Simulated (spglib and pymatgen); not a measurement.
An unreduced description of a crystal follows.

```cif
data_Mn12O24Pb2
_chemical_formula_sum 'Mn12 O24 Pb2'
_space_group_name_H-M_alt 'P 1'
_space_group_IT_number 1
_cell_length_a 8.22049
_cell_length_b 8.71677
_cell_length_c 9.61378
_cell_angle_alpha 90.000
_cell_angle_beta 53.304
_cell_angle_gamma 122.018
loop_
_space_group_symop_operation_xyz
  'x, y, z'
loop_
_atom_site_label
_atom_site_type_symbol
_atom_site_fract_x
_atom_site_fract_y
_atom_site_fract_z
_atom_site_occupancy
Mn1 Mn 0.52496 0.03257 0.73445 1
Mn2 Mn 0.55796 0.21707 0.03765 1
Mn3 Mn 0.18056 0.02817 0.71025 1
Mn4 Mn 0.55796 0.54887 0.03765 1
Mn5 Mn 0.51876 0.36337 0.73695 1
Mn6 Mn 0.14476 0.17637 0.40415 1
Mn7 Mn 0.56076 0.88437 0.04055 1
Mn8 Mn 0.52496 0.70037 0.73445 1
Mn9 Mn 0.18676 0.69737 0.70775 1
Mn10 Mn 0.14756 0.84367 0.40705 1
Mn11 Mn 0.14756 0.51187 0.40705 1
Mn12 Mn 0.18056 0.36037 0.71025 1
O1 O 0.17096 0.68947 0.25985 1
O2 O 0.25616 0.06307 0.87445 1
O3 O 0.93916 0.07357 0.85475 1
O4 O 0.54216 0.70497 0.18545 1
O5 O 0.44936 0.99767 0.57025 1
O6 O 0.16336 0.35577 0.25925 1
O7 O 0.76636 0.98717 0.58995 1
O8 O 0.94016 0.74027 0.85745 1
O9 O 0.76536 0.65287 0.58725 1
O10 O 0.15816 0.34947 0.52575 1
O11 O 0.54736 0.04407 0.91895 1
O12 O 0.44936 0.65967 0.57025 1
O13 O 0.25616 0.40107 0.87445 1
O14 O 0.16336 0.01557 0.25925 1
O15 O 0.54736 0.71127 0.91895 1
O16 O 0.15436 0.68117 0.52965 1
O17 O 0.55116 0.37957 0.91505 1
O18 O 0.54216 0.04517 0.18545 1
O19 O 0.26196 0.73497 0.86895 1
O20 O 0.94016 0.40787 0.85745 1
O21 O 0.76536 0.32047 0.58725 1
O22 O 0.15816 0.01667 0.52575 1
O23 O 0.44356 0.32577 0.57575 1
O24 O 0.53456 0.37127 0.18485 1
Pb1 Pb 0.85276 0.30667 0.22235 1
Pb2 Pb 0.85276 0.75407 0.22235 1
```

**Question.** Reduce this cell to its standard setting and name the space group.

**Answer.** Monoclinic, point group 2/m, Pearson symbol mS76; the primitive cell holds 38 atoms. Sites, in one of the equivalent choices of origin:

Space group C2/m (No. 12); a = 13.646 Å, b = 8.717 Å, c = 9.614 Å, α = γ = 90.00°, β = 133.56°

| atom | site | symmetry | x | y | z |
|---|---|---|---|---|---|
| Mn | 8j | 1 | 0.3361 | 0.3339 | 0.1843 |
| Mn | 8j | 1 | 0.1474 | 0.3341 | 0.4795 |
| Mn | 4i | m | 0.1460 | 0.0000 | 0.4738 |
| Mn | 4i | m | 0.3330 | 0.0000 | 0.1806 |
| Pb | 4g | 2 | 0.0000 | 0.2763 | 0.0000 |
| O | 4i | m | 0.2046 | 0.5000 | 0.0558 |
| O | 8j | 1 | 0.1553 | 0.1701 | 0.3475 |
| O | 8j | 1 | 0.1527 | 0.1664 | 0.6088 |
| O | 4i | m | 0.0432 | 0.0000 | 0.7188 |
| O | 8j | 1 | 0.4563 | 0.1662 | 0.2775 |
| O | 8j | 1 | 0.2017 | 0.1690 | 0.0555 |
| O | 4i | m | 0.3409 | 0.0000 | 0.6443 |
| O | 4i | m | 0.3492 | 0.0000 | 0.3911 |

Coordinates from mp-757454 of the Materials Project (computed, not measured). Worked out with spglib and pymatgen to 0.01 Å.
